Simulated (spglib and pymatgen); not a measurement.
Space group I4/mmm (No. 139); a = b = 4.0642 Å, c = 12.6371 Å, α = β = γ = 90.00°

| atom | site | symmetry | x | y | z |
|---|---|---|---|---|---|
| Sr | 4e | 4mm | 0.0000 | 0.0000 | 0.3538 |
| Sn | 2a | 4/mmm | 0.0000 | 0.0000 | 0.0000 |
| O | 4e | 4mm | 0.0000 | 0.0000 | 0.1634 |
| O | 4c | mmm. | 0.0000 | 0.5000 | 0.0000 |

Task: Generate every atomic position in the conventional cell.

Result: 14 atoms, in fractional coordinates:

| atom | x | y | z |
|---|---|---|---|
| Sr | 0.0000 | 0.0000 | 0.3538 |
| Sr | 0.0000 | 0.0000 | 0.6462 |
| Sr | 0.5000 | 0.5000 | 0.1462 |
| Sr | 0.5000 | 0.5000 | 0.8538 |
| Sn | 0.0000 | 0.0000 | 0.0000 |
| Sn | 0.5000 | 0.5000 | 0.5000 |
| O | 0.0000 | 0.0000 | 0.1634 |
| O | 0.0000 | 0.0000 | 0.8366 |
| O | 0.5000 | 0.5000 | 0.3366 |
| O | 0.5000 | 0.5000 | 0.6634 |
| O | 0.0000 | 0.5000 | 0.0000 |
| O | 0.0000 | 0.5000 | 0.5000 |
| O | 0.5000 | 0.0000 | 0.0000 |
| O | 0.5000 | 0.0000 | 0.5000 |

Structure: Materials Project mp-3376, relaxed with DFT. Worked out with spglib and pymatgen to 0.01 Å.
